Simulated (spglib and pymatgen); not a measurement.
Simulated powder pattern, Cu Kα, λ = 1.54184 Å (kinematic, ideal powder, no thermal factors, no anomalous dispersion; the 14 strongest lines at most, above 1 %, up to 2θ = 90°):

```json
[
 {"2θ (°)": "17.86", "I/Imax (%)": "24"},
 {"2θ (°)": "17.97", "I/Imax (%)": "24"},
 {"2θ (°)": "19.49", "I/Imax (%)": "42"},
 {"2θ (°)": "23.40", "I/Imax (%)": "64"},
 {"2θ (°)": "23.62", "I/Imax (%)": "23"},
 {"2θ (°)": "24.08", "I/Imax (%)": "21"},
 {"2θ (°)": "27.04", "I/Imax (%)": "34"},
 {"2θ (°)": "34.30", "I/Imax (%)": "40"},
 {"2θ (°)": "35.95", "I/Imax (%)": "100"},
 {"2θ (°)": "37.33", "I/Imax (%)": "99"},
 {"2θ (°)": "37.50", "I/Imax (%)": "95"},
 {"2θ (°)": "47.23", "I/Imax (%)": "29"},
 {"2θ (°)": "48.27", "I/Imax (%)": "32"},
 {"2θ (°)": "57.06", "I/Imax (%)": "44"}
]
```

### Question
To which candidate does the pattern belong?
A. NaCoO2, P6₃/mmc (No. 194), a = b = 2.8772 Å, c = 10.3899 Å, α = β = 90.00°, γ = 120.00°
B. CoPtO2, R-3m, hexagonal axes (No. 166), a = b = 2.8245 Å, c = 17.8182 Å, α = β = 90.00°, γ = 120.00°
C. Na4CoO3, Cc (No. 9), a = 10.8837 Å, b = 5.6871 Å, c = 8.0998 Å, α = γ = 90.00°, β = 114.12°
D. NaAuO2, C2/m (No. 12), a = 6.5252 Å, b = 3.0220 Å, c = 6.1002 Å, α = γ = 90.00°, β = 118.14°

### Answer
C, Na4CoO3, Cc (No. 9), a = 10.8837 Å, b = 5.6871 Å, c = 8.0998 Å, α = γ = 90.00°, β = 114.12°

Other candidates: NaCoO2, DFT-relaxed, Materials Project mp-867515; CoPtO2, DFT-relaxed, Materials Project mp-19210; NaAuO2, DFT-relaxed, Materials Project mp-997089.

Coordinates from mp-18762 of the Materials Project (computed, not measured). Analysis: spglib and pymatgen, 0.01 Å.
